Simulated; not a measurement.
# Hf2NCl2 MXene bilayer (AA) in a perpendicular field

Wanted: the out-of-plane response of the Hf2NCl2 MXene bilayer (AA). A positive field points along +c.

Method: plane-wave DFT, LDA, built-in PAW.

This is a report of a sequence of runs, with most program output left out.

### 1. The starting structure

The cell holds 10 atoms: 4 Cl, 4 Hf and 2 N. Its edges and angles: a = 3.217 Å, b = 3.217 Å, c = 61.826 Å, α = 90.0°, β = 90.0°, γ = 120.0°. Regions: layer 1: Hf2NCl2 MXene, 5 atoms (2 Cl, 2 Hf and 1 N); layer 2: Hf2NCl2 MXene, 5 atoms (2 Cl, 2 Hf and 1 N). Vacuum lies along c.

### 2. Relaxation

The starting cell is a guess, so the in-plane lattice and the atoms are relaxed first, with the slab cut off from its images along the normal.

input.yaml reads:

```yaml
crystal:
  lattice:
    - [3.2175, 0.0, 0.0]
    - [-1.60875, 2.7864367367, 0.0]
    - [0.0, 0.0, 61.8260622582]
  atoms:
    - { symbol: Cl, position: [0.3333333333, 0.6666666667, 0.3752462821] }
    - { symbol: Hf, position: [0.6666666667, 0.3333333333, 0.4045539191], spin: 1.0 }
    - { symbol: "N", position: [0.0, 0.0, 0.4250879743] }
    - { symbol: Hf, position: [0.3333333333, 0.6666666667, 0.4456220295], spin: 1.0 }
    - { symbol: Cl, position: [0.6666666667, 0.3333333333, 0.4749296665] }
    - { symbol: Cl, position: [0.3333333333, 0.6666666667, 0.5250703335] }
    - { symbol: Hf, position: [0.6666666667, 0.3333333333, 0.5543779705], spin: 1.0 }
    - { symbol: "N", position: [0.0, 0.0, 0.5749120257] }
    - { symbol: Hf, position: [0.3333333333, 0.6666666667, 0.5954460809], spin: 1.0 }
    - { symbol: Cl, position: [0.6666666667, 0.3333333333, 0.6247537179] }
  periodic: [true, true, false]
magnetization:
  spin_polarized: true
kpoints:
  mp_grid: { grid: [12, 12, 1] }
hamiltonian:
  xc: lda
scf:
  occupations: { method: fermi_dirac, width: 0.05 }
  convergence: { dr2_threshold: 1.0e-09 }
relax:
  f_tol: 0.004
  max_steps: 90
  cell: {}
output:
  write_potential: true
  write_density: true
  volumetric_format: npy
```

The run is started by

```console
$ dft run input.yaml --threads 4 --pin off --max-ram 12288MiB --backend cpu --events-out ev --progress --plain --runs-dir out
```

The job ended after 6.6 min (4 threads of Intel Xeon Platinum 8488C (Sapphire Rapids), shared host; peak memory 2.4 GiB).

Relaxation path:

```tsv
step	energy less that of the first step (eV)	largest force component (eV/Å)	volume (Å³)
1	0.0000	1.4647	554.29
2	-0.3959	0.8303	570.72
3	-0.5039	0.1819	593.67
4	-0.5234	0.2831	589.16
5	-0.5329	0.0908	590.05
6	-0.5337	0.0560	591.11
7	-0.5344	0.0019	590.74
8	-0.5344	0.0013	590.83
9*	-0.5526	0.0018	590.83
10	-0.5525	0.0038	591.42
11	-0.5525	0.0003	591.65
12*	-0.5528	0.0003	591.65
```

Relaxation steps marked * repeat the geometry before them on a plane-wave basis chosen anew for their cell, so energy and pressure can jump there.

Forces are held to the 12 operations that the run works with; a distortion that breaks them can't arise in this run.

```tsv
cell as run	before	after	change
a (Å)	3.217	3.324	+3.3 %
b (Å)	3.217	3.324	+3.3 %
```

The atoms that moved most (Å, along periodic axes as changes of fractional coordinates times the final cell, across vacuum about the mean position):

```tsv
atom	dx	dy	dz	length
Cl10	0.000	0.000	-0.571	0.571
Cl1	0.000	0.000	0.571	0.571
Hf9	0.000	0.000	-0.490	0.490
Hf2	0.000	0.000	0.490	0.490
N8	0.000	0.000	-0.319	0.319
N3	0.000	0.000	0.319	0.319
Hf4	0.000	0.000	0.149	0.149
Hf7	0.000	0.000	-0.149	0.149
```

Numbers from this step:

* energy at zero smearing: -66848.9559 eV

The lattice constant a goes from 3.217 to 3.324 Å.

### 3. Atoms held, field 0, start network

A sawtooth potential applies the field, turning back in the middle of the vacuum. With the dipole correction the typed value is the field outside the slab. The induced dipole is small, so the SCF threshold is tight.

The cell differs from the one that the last finished run ended in (c 61.826 → 32.283 Å).

input.yaml reads:

```yaml
crystal:
  lattice:
    - [3.3241476379, 0.0, 0.0]
    - [-1.662073819, 2.8787963004, 0.0]
    - [0.0, 0.0, 32.2834450238]
  atoms:
    - { symbol: Cl, position: [0.3333333333, 0.6666666667, 0.2787806566] }
    - { symbol: Hf, position: [0.6666666667, 0.3333333333, 0.3323792798] }
    - { symbol: "N", position: [0.0, 0.0, 0.3664123407] }
    - { symbol: Hf, position: [0.3333333333, 0.6666666667, 0.4004693548] }
    - { symbol: Cl, position: [0.6666666667, 0.3333333333, 0.4540762859] }
    - { symbol: Cl, position: [0.3333333333, 0.6666666667, 0.5459237141] }
    - { symbol: Hf, position: [0.6666666667, 0.3333333333, 0.5995306452] }
    - { symbol: "N", position: [0.0, 0.0, 0.6335876593] }
    - { symbol: Hf, position: [0.3333333333, 0.6666666667, 0.6676207202] }
    - { symbol: Cl, position: [0.6666666667, 0.3333333333, 0.7212193434] }
kpoints:
  mp_grid: { grid: [18, 18, 1] }
  band_path:
    path: [[0, 0, 0], [0.5, 0, 0], [0.33333333, 0.33333333, 0], [0, 0, 0]]
    npoints: 16
hamiltonian:
  xc: lda
scf:
  occupations: { method: fermi_dirac, width: 0.02585 }
  convergence: { dr2_threshold: 1.0e-10 }
efield:
  axis: 3
  dipole_correction: true
  ramp_position: 0.97
  ramp_width: 0.06
  amplitude: 0
output:
  dos: { projected: true, e_range: [-6, 5] }
  bader: true
  write_potential: true
  write_density: true
  volumetric_format: npy
  elf: true
```

The job ended after 66 s (4 threads; peak memory 1.6 GiB; 4.3 min of CPU time).

This step gave:

```yaml
energy_at_zero_smearing: -66848.9748 eV
work_function_upper_face: 3.596 eV
dipole_along_the_normal: -3.52e-7 e·Å
```

Running mean over a fixed 2.5 Å (it still follows the layers) of the planar mean; the ramp of the sawtooth is left out. The electron's electrostatic potential energy less the Fermi level by z:

```tsv
z (Å)	electron's electrostatic potential energy less the Fermi level (eV)
4	3.60
5	3.60
6	3.58
7	3.13
8	-1.07
9	-5.37
10	-9.98
11	-11.1
12	-12.1
13	-10.5
14	-9.02
15	-3.79
16	-0.787
17	-2.82
18	-7.57
19	-10.3
20	-11.9
21	-11.7
22	-10.2
23	-7.04
24	-2.36
25	2.40
26	3.56
27	3.59
28	3.60
```

The density of states has structure finer than the step of the table below, so its rows give means over 0.2 eV, whole bins alone (the curve runs from -6 to 1.99 eV). Peaks (eV: height): -5.64: 16.2, -5.48: 33.4, 1.72: 12.7.

Density of states against energy, zero at the Fermi level; means over each step:

energy (eV), density of states (states/eV a cell) and a bar:
```
     -5.8       11.4 #################
     -5.6       16.5 #########################
     -5.4       20.1 ##############################
     -5.2        9.1 ##############
     -5.0        8.3 ############
     -4.8        5.2 ########
     -4.6        1.7 ###
     -4.4        1.3 ##
     -4.2        0.5 #
     -4.0        0.0 
     -3.8        0.0 
     -3.6        0.0 
     -3.4        0.0 
     -3.2        0.1 
     -3.0        1.3 ##
     -2.8        1.5 ##
     -2.6        1.7 ###
     -2.4        1.8 ###
     -2.2        2.1 ###
     -2.0        2.5 ####
     -1.8        3.1 #####
     -1.6        2.0 ###
     -1.4        1.4 ##
     -1.2        1.1 ##
     -1.0        0.9 #
     -0.8        0.5 #
     -0.6        2.4 ####
     -0.4        3.8 ######
     -0.2        2.7 ####
      0.0        2.2 ###
      0.2        1.9 ###
      0.4        2.5 ####
      0.6        3.4 #####
      0.8        2.6 ####
      1.0        2.6 ####
      1.2        3.3 #####
      1.4        4.4 #######
      1.6        5.7 ########
      1.8       10.2 ###############
```

Projected DOS per atom over height of the atomic layer and energy from the Fermi level. Layers: Cl Hf N Hf Cl Cl Hf N Hf Cl from below.

Ten even steps from '0' (0.00 states/eV) to '9' (2.86 states/eV), each cell a mean:
```
0515005150
0212002120
0101001010
0101001010
0101001010
0101001010
0202002020
0000000000
0000000000
0101001010
0101001010
0101001010
0101001010
0101001010
0000000000
0000000000
0000000000
0000000000
2000220002
4020550204
8292882928
5161441615
```
Columns: height of the atomic layer (Å) from 9 to 23.3 (not evenly spaced); rows upwards: energy from the Fermi level (eV) from -5.96 to 1.96.

Electronic bands along the path, in eV, zero at the Fermi level:

```tsv
point	band 67	band 68	band 69	band 70	band 71	band 72	band 73	band 74
Γ	-4.15	-4.15	-0.76	-0.76	-0.75	-0.75	0.45	0.46
halfway	-4.79	-4.72	-2.25	-2.19	0.39	0.52	0.55	0.56
M	-4.90	-4.83	-3.14	-3.10	1.40	1.48	2.10	2.16
halfway	-5.45	-5.44	-2.11	-2.07	1.02	1.04	1.15	1.22
K	-5.50	-5.49	-0.18	-0.18	-0.17	-0.17	-0.11	0.05
halfway	-5.24	-5.21	-1.84	-1.72	-0.62	-0.62	1.68	1.79
Γ	-4.15	-4.15	-0.76	-0.76	-0.75	-0.75	0.45	0.46
```

Electrostatic potential energy in the ca plane at fractional y = 0.333, with atoms of Hf and Cl within 0.2 Å of it. With pseudopotentials it is smooth inside the atoms' cores, unlike the true potential.

Ten even steps from '0' (-41 eV) to '9' (10 eV), each cell a mean:
```
88888886679999999875446788888875689999999999
78988840037999999862112689988720158999999999
78999720006999999851111589998500038999999999
78999830017999999851111589998610048999999999
88888863358999999874224788888752479999999999
88777888889999998887667888778888899999999999
87666889999999988888888887667899999999999999
87656789999999988899889887667899999999999999
88777889999999988888778887777889999999999999
```
Columns run along c (16.0 Å, from fractional 0.37 to 0.86 of the cell; values clipped at the 3rd and 97th percentile), rows up along a (3.3 Å). Atoms in or near the plane, at fractional coordinates: Cl at (0.45, 0.67), Hf at (0.60, 0.67), Cl at (0.72, 0.67).

ELF in the ca plane at fractional y = 0.333, with atoms of Hf and Cl within 0.2 Å of it. It is the smooth field of the valence electrons, not physical close to the nuclei.

Values, 5 rows by 16 columns, each cell a mean:
```
0.00 0.00 0.00 0.00 0.00 0.02 0.18 0.28 0.42 0.47 0.25 0.19 0.75 0.82 0.21 0.24
0.00 0.00 0.00 0.00 0.00 0.00 0.02 0.08 0.67 0.74 0.27 0.34 0.66 0.75 0.35 0.04
0.00 0.00 0.00 0.00 0.00 0.02 0.18 0.28 0.43 0.49 0.24 0.20 0.75 0.82 0.21 0.24
0.00 0.00 0.00 0.00 0.00 0.10 0.56 0.71 0.22 0.30 0.31 0.21 0.29 0.32 0.10 0.66
0.00 0.00 0.00 0.00 0.00 0.10 0.58 0.73 0.22 0.31 0.31 0.20 0.26 0.29 0.09 0.68
```
Columns run along c (16.0 Å, from fractional 0.06 to 0.55 of the cell), rows up along a (3.3 Å). Atoms in or near the plane, at fractional coordinates: Hf at (0.33, 0.67), Cl at (0.45, 0.67).

Valence density in the ca plane at fractional y = 0.333, with atoms of Hf and Cl within 0.2 Å of it. It is the smooth field of the valence electrons, not physical close to the nuclei.

Values in e/Å³, 5 rows by 16 columns, each cell a mean:
```
 0  0  1  1  0  0  0  5  1  0  0  1  0  0  0  0
 0  0  1  1  0  0  1 20  4  0  1  1  1  0  0  0
 0  0  1  1  0  0  0  6  1  0  0  1  0  0  0  0
 0  1  0  0  0  0  0  0  0  1  0  0  0  0  0  0
 0  1  0  0  0  0  0  0  0  1  0  0  0  0  0  0
```
Columns run along c (16.0 Å, from fractional 0.37 to 0.86 of the cell), rows up along a (3.3 Å). Atoms in or near the plane, at fractional coordinates: Cl at (0.45, 0.67), Hf at (0.60, 0.67), Cl at (0.72, 0.67).

The work function of the upper face is 3.60 eV.

### 4. Atoms held, field 0.03 V/Å

input.yaml: that of step 3 with these lines changed.

```diff
@@ -31,6 +31,4 @@
   ramp_width: 0.06
-  amplitude: 0
+  amplitude: 0.03
 output:
-  dos: { projected: true, e_range: [-6, 5] }
-  bader: true
   write_potential: true
@@ -38,2 +36 @@
   volumetric_format: npy
-  elf: true
```

It took 56 s on 4 threads; peak memory 1.5 GiB; 3.6 min of CPU time.

The dipole is 0.0249 e·Å.

### 5. Atoms held, field -0.03 V/Å

input.yaml: that of step 4 with these lines changed.

```diff
@@ -31,3 +31,3 @@
   ramp_width: 0.06
-  amplitude: 0.03
+  amplitude: -0.03
 output:
```

Wall time 45 s (4 threads); peak memory 1.5 GiB.

The dipole is -0.0249 e·Å.

### 6. Atoms held, field 0.15 V/Å

input.yaml: that of step 5 with these lines changed.

```diff
@@ -29,5 +29,5 @@
   dipole_correction: true
-  ramp_position: 0.97
-  ramp_width: 0.06
-  amplitude: -0.03
+  ramp_position: 0.9604
+  ramp_width: 0.0793
+  amplitude: 0.15
 output:
```

Run time: 44 s. Hardware: 4 threads; peak memory 1.5 GiB.

The dipole is 0.124 e·Å.

### 7. Atoms held, field 0.25 V/Å

input.yaml: that of step 6 with these lines changed.

```diff
@@ -31,3 +31,3 @@
   ramp_width: 0.0793
-  amplitude: 0.15
+  amplitude: 0.25
 output:
```

It took 46 s on 4 threads; peak memory 1.5 GiB.

The dipole is 0.207 e·Å.

### 8. Single point, field -0.25 V/Å

input.yaml: that of step 7 with these lines changed.

```diff
@@ -31,4 +31,6 @@
   ramp_width: 0.0793
-  amplitude: 0.25
+  amplitude: -0.25
 output:
+  dos: { projected: true, e_range: [-6, 5] }
+  bader: true
   write_potential: true
@@ -36 +38,2 @@
   volumetric_format: npy
+  elf: true
```

Elapsed: 62 s, on 4 threads; peak memory 1.6 GiB; 4 min of CPU time.

The dipole is -0.207 e·Å.

### 9. Response, atoms held

This step: plane-wave DFT, LDA, built-in PAW; response to a field along the normal, atoms held.

The dipoles give the slope, and the difference of two potentials shows where the field is screened.

Numbers from this step:

* equivalent conductor thickness p/(ε₀AE): 15.69 Å
* distance between the outer atoms: 14.28 Å

Table of dipole of the cell by applied field:

```tsv
applied field (V/Å)	dipole of the cell (e·Å)
-0.250	-0.207
-0.030	-0.0249
0.000	-3.5e-7
0.030	0.0249
0.150	0.124
0.250	0.207
```

Local field over the applied field, running mean. From the potentials at -0.03 and 0.03 V/Å; running mean over 2.5 Å. The local field over applied field by z:

z (Å), local field over applied field and a bar from the least value:
```
      4.5      1.000 ##############################
      5.0      0.998 ##############################
      5.5      0.995 ##############################
      6.0      0.982 #############################
      6.5      0.946 ############################
      7.0      0.862 ##########################
      7.5      0.719 ######################
      8.0      0.548 #################
      8.5      0.381 ############
      9.0      0.248 ########
      9.5      0.157 #####
     10.0      0.107 ###
     10.5      0.083 ###
     11.0      0.060 ##
     11.5      0.028 #
     12.0      0.004 
     12.5     -0.003 
     13.0     -0.004 
     13.5     -0.002 
     14.0     -0.001 
     14.5     -0.002 
     15.0     -0.003 
     15.5     -0.004 
     16.0     -0.005 
     16.5     -0.005 
     17.0     -0.004 
     17.5     -0.003 
     18.0     -0.001 
     18.5     -0.001 
     19.0     -0.003 
     19.5     -0.004 
     20.0     -0.001 
     20.5      0.012 #
     21.0      0.042 #
     21.5      0.071 ##
     22.0      0.092 ###
     22.5      0.124 ####
     23.0      0.191 ######
     23.5      0.300 #########
     24.0      0.450 ##############
     24.5      0.624 ###################
     25.0      0.787 ########################
     25.5      0.906 ###########################
     26.0      0.967 #############################
     26.5      0.989 ##############################
     27.0      0.997 ##############################
     27.5      0.999 ##############################
     28.0      1.000 ##############################
```

Electrons, planar mean, per unit field. The induced electron density by z:

```tsv
z (Å)	induced electron density (e/Å³ per V/Å)
5	6.3e-6
6	7.1e-5
7	7.3e-4
8	0.00351
9	9.2e-4
10	-4.3e-4
11	6.0e-4
12	8.6e-5
13	-3.4e-5
14	-6.5e-5
15	6.6e-5
16	1.3e-5
17	-5.5e-5
18	7.0e-5
19	-9.2e-5
20	1.2e-4
21	-1.7e-4
22	-6.3e-4
23	-8.7e-5
24	-0.00351
25	-0.00130
26	-1.4e-4
27	-1.3e-5
28	-1.1e-6
```

By hand: between -0.03 and 0.03 V/Å the dipole changes by 0.04978 e·Å, a slope of 0.8296 e·Å²/V. A perfect conductor of thickness t has p = ε₀AEt, so t = 180.95 × 0.8296 / 9.570 = 15.69 Å (e/ε₀ = 180.95 V·Å, A in Å²).

The induced dipole is that of a conductor 15.69 Å thick.

### 10. Relaxing in the field, field 0.1 V/Å

This step: plane-wave DFT, LDA, built-in PAW.

Now the atoms may follow the field. A weak field makes forces of meV/Å to tens of meV/Å, so the force tolerance is set well below the usual one.

input.yaml: that of step 8 with these lines changed.

```diff
@@ -17,6 +17,3 @@
 kpoints:
-  mp_grid: { grid: [18, 18, 1] }
-  band_path:
-    path: [[0, 0, 0], [0.5, 0, 0], [0.33333333, 0.33333333, 0], [0, 0, 0]]
-    npoints: 16
+  mp_grid: { grid: [12, 12, 1] }
 hamiltonian:
@@ -31,6 +28,7 @@
   ramp_width: 0.0793
-  amplitude: -0.25
+  amplitude: 0.1
+relax:
+  f_tol: 0.001
+  max_steps: 60
 output:
-  dos: { projected: true, e_range: [-6, 5] }
-  bader: true
   write_potential: true
@@ -38,2 +36 @@
   volumetric_format: npy
-  elf: true
```

The job ended after 45 s (4 threads; peak memory 1.1 GiB; 2.9 min of CPU time).

Relaxation path:

```tsv
step	energy less that of the first step (eV)	largest force component (eV/Å)
1	0.0000	0.0255
2	0.0000	0.0189
3	-0.0001	0.0020
4	-0.0001	0.0013
5	-0.0001	0.0008
```

The run keeps the 6 symmetry operations that it works with, so distortions that break them were not tested.

The relaxed structure:

```xyz
10
Lattice="3.3241 0.0000 0.0000 -1.6621 2.8788 0.0000 0.0000 0.0000 32.2834" Properties=species:S:1:pos:R:3
Cl    0.0000    1.9192    9.0036
Hf    1.6621    0.9596   10.7354
N     0.0000    0.0000   11.8334
Hf    0.0000    1.9192   12.9323
Cl    1.6621    0.9596   14.6627
Cl    0.0000    1.9192   17.6212
Hf    1.6621    0.9596   19.3510
N     0.0000    0.0000   20.4505
Hf    0.0000    1.9192   21.5496
Cl    1.6621    0.9596   23.2776
```

Numbers from this step:

| Quantity | Value |
| --- | --- |
| energy at zero smearing | -66848.9582 eV |
| dipole along the normal | 0.08378 e·Å |

The relaxation took 5 steps and lowered the energy by 5.4e-5 eV; the largest force on the free atoms ends at 8.1e-4 eV/Å.

The dipole is 0.0838 e·Å.

### 11. Relaxing in the field, field -0.1 V/Å

The opposite sign, again from the field-free geometry; the difference of the two cancels what relaxes without a field.

input.yaml: that of step 10 with these lines changed.

```diff
@@ -28,3 +28,3 @@
   ramp_width: 0.0793
-  amplitude: 0.1
+  amplitude: -0.1
 relax:
```

It took 45 s on 4 threads; peak memory 1.1 GiB.

Relaxation path:

```tsv
step	energy less that of the first step (eV)	largest force component (eV/Å)
1	0.0000	0.0255
2	0.0000	0.0189
3	-0.0001	0.0020
4	-0.0001	0.0013
5	-0.0001	0.0008
```

Forces are held to the 6 operations that the run works with; a distortion that breaks them can't arise in this run.

The relaxed structure:

```xyz
10
Lattice="3.3241 0.0000 0.0000 -1.6621 2.8788 0.0000 0.0000 0.0000 32.2834" Properties=species:S:1:pos:R:3
Cl    0.0000    1.9192    9.0058
Hf    1.6621    0.9596   10.7339
N     0.0000    0.0000   11.8330
Hf    0.0000    1.9192   12.9324
Cl    1.6621    0.9596   14.6623
Cl    0.0000    1.9192   17.6207
Hf    1.6621    0.9596   19.3511
N     0.0000    0.0000   20.4500
Hf    0.0000    1.9192   21.5481
Cl    1.6621    0.9596   23.2799
```

This step gave:

- dipole along the normal: -0.08378 e·Å

The relaxation took 5 steps and lowered the energy by 5.4e-5 eV; the largest force on the free atoms ends at 8.1e-4 eV/Å.

The dipole is -0.0838 e·Å.

(Continued in part 2 of 2.)

[Logs are printed without paths, hosts, clocks, repeated set-up lines and the standing remarks that a program may print on its own settings, such as how far it seeks lower states.]

[Hosts, paths, dates, database ids (printed as entryN), source tags and the programs' standing remarks are cut or masked in the printed files.]

[Maps of the electrostatic potential energy from the program leave out the sawtooth potential of an applied field or a dipole correction, so their vacuum need not be flat; planar profiles and work functions include it.]
